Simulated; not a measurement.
Band structure of MgGa₂ (P6_3/mmc, 6 atoms in the cell).

```
CELL_PARAMETERS angstrom
      4.35235     0.00000     0.00000
     -2.17618     3.76925     0.00000
      0.00000     0.00000     7.01135
ATOMIC_POSITIONS crystal
  Mg 0.00000 0.00000 0.75000
  Mg 0.00000 0.00000 0.25000
  Ga 0.66667 0.33333 0.55102
  Ga 0.33333 0.66667 0.44898
  Ga 0.33333 0.66667 0.05102
  Ga 0.66667 0.33333 0.94898
```

Level of theory: PBEsol, PAW files made with PBE (plane waves).

Settings: kpoints.mp_grid.grid = 7 7 4; hamiltonian.xc = pbesol; hamiltonian.pseudopotentials = {kind: paw} (an earlier, softer set of the program's PAW files); scf.occupations.method = fermi_dirac; scf.occupations.width = 0.0073 Ry; kpoints.band_path.npoints = 8.

The starting cell comes from a database of computed structures (which also holds hypothetical and non-ambient phases and stackings), without a prior relaxation at this level. Its lattice was rescaled by a random factor within 2.5 % of one.

Levels in eV from the Fermi level, bands 33 to 40:
```csv
point,33,34,35,36,37,38,39,40
Γ,-0.46,0.39,1.24,1.24,1.29,1.39,1.39,1.63
M,-3.75,-2.39,-2.37,-0.61,-0.55,0.99,2.38,2.57
K,-5.14,-3.03,-2.51,-2.51,-0.50,4.24,4.24,4.72
A,0.17,0.17,0.17,0.17,1.10,1.10,2.18,2.18
L,-1.71,-1.71,-1.46,-1.46,-0.01,-0.01,1.11,1.11
H,-4.41,-4.41,-0.54,-0.54,1.08,1.08,2.25,2.25
```

Bands cross the Fermi level along this path, so the cell is metallic at this level.

Keys are those of the program.
